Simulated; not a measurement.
DFT, PBE, plane waves, the program's default PAW files: diamond-structure Si with a vacancy, atoms displaced (Si215), unrelaxed at the host's lattice constant, 215 atoms. Basis and mesh were picked for this test and aren't claimed converged.

```
Quantity                                                   Result
-----------------------------  ----------------------------------
cell                           16.29, 16.29, 16.29 Å; 90, 90, 90°
distance to the nearest atom                       2.23 to 2.37 Å
task                                                 single point
k mesh                                                      1×1×1
hamiltonian.xc                                                pbe
kind of files                                                 paw
scf.occupations.method                                   gaussian
scf.occupations.width                                     0.05 eV
output.forces                                                true
memory maximum (--max-ram)                                 200GiB
accuracy                                         medium (default)
basis.precision                                    auto (default)
basis.xc_grid                                         2 (default)
scf.mixing.algorithm                               auto (default)
scf.mixing.preconditioner                          auto (default)
scf.convergence.dr2_threshold                     1e-06 (default)
scf.lower_state_search                            light (default)
k-points after symmetry                                         1
bands at the start                                            645
electrons                                                     860
plane waves at Γ                                            84727
cutoff (eV)                                                   420
FFT grid                                              120×120×120
symmetry operations                                             1
```

Machine: one whole node, Arm Neoverse V2, 96 cores on 1 socket, no SMT, 1 L3 cache group.

Wall times, medians of two to five repeats, each run alone on the node (launch to exit). Processes are pinned to neighbouring cores unless said otherwise. The build: release build for Arm (Neoverse V2), one process with threads; another build can shift the numbers. Scratch files lie in a memory file system.

All on 32 threads. Base settings, kept where nothing else is said: scf.eigensolver.kind = auto (default), scf.eigensolver.cushion = auto (default), scf.eigensolver.mixed_precision = false (default) (scf.eigensolver.max_subspace_factor not set). The candidates, on 32 cores each, agree within 1.0 meV/atom in energy, 10 meV/Å in forces (largest component):
A. the base settings
B. scf.eigensolver.kind = davidson, scf.eigensolver.max_subspace_factor = 6
C. scf.eigensolver.kind = davidson, scf.eigensolver.cushion = true
D. scf.eigensolver.kind = davidson, scf.eigensolver.mixed_precision = true

Problem. Which choice gives the shortest wall time?

Solution. A (the base settings), 10 s. At the other end D takes 4.9× as long.

| candidate | wall time | repeats | applications of H to a band |
|---|---|---|---|
| A | 10 s | 3 runs within 1 % | 9395 |
| C | 36 s | 2 runs within 1 % | 17319 |
| B | 38 s | 2 runs within 1 % | 17495 |
| D | 50 s | 2 runs within 1 % | 16885 |

From the slowest to the fastest: The largest move is in band solves (diag): 47 s to 7.5 s. The band solves carry the change: the iterations make 15598 against 9275 applications of H to a band, at 3 against 0.8 ms of diag time each. As resolved by the program: band solver davidson against band_cg.

Keys are those of the program.
